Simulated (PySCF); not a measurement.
Gas-phase reaction: 3 SiCl = SiCl3 + 2 Si

Computed with PySCF and rigid-rotor harmonic-oscillator thermochemistry at 1 bar. 'Table' is the NASA 1993 thermochemical table (part measured, part estimated). After a fit of one offset per element over all species, the range-separated, M06-2X, PBE0/def2-QZVP and CCSD(T)/def2-TZVPP enthalpies, where run, lie to one side of the table for SiCl (-55 kJ/mol), SiCl3 (+68 kJ/mol): a fault of the table's entry, another state or a shared error of the levels is possible; this was not checked at source. † marks an energy on the PBE0/def2-TZVP geometry and frequencies; other levels use their own. CCSD(T) freezes the core. 6-31G* has spherical d functions here. Open shells (unrestricted): SiCl (multiplicity 2), SiCl3 (multiplicity 2), Si (multiplicity 3). Spin-orbit splitting is ignored; it lowers the true energy and changes the entropy of SiCl, Si. B3LYP is the form with VWN-RPA correlation. For this reaction the table lies outside the span of B3LYP, CCSD(T), M06-2X, MP2, PBE0, r2SCAN, ωB97M-V, ωB97X-V in their largest bases here; which side is off was not settled. CCSD(T) isn't extrapolated to the basis-set limit. The table's entry may be an old estimate for SiCl, SiCl3 (not checked at source).

```csv
level,"ΔH°(298 K), kJ"
table,-85.4
B3LYP/6-31G*,___
BLYP/def2-TZVP†,___
CCSD(T)/def2-TZVPP†,123.1
PBE/def2-SVP,155.2
PBE0/def2-TZVP,136.1
ωB97M-V/def2-TZVP†,___
```

Question: What belongs in the gaps?

Answer: 
- B3LYP/6-31G*, ΔH°(298 K), kJ: 159.8
- BLYP/def2-TZVP†, ΔH°(298 K), kJ: 183.1
- ωB97M-V/def2-TZVP†, ΔH°(298 K), kJ: 155.2
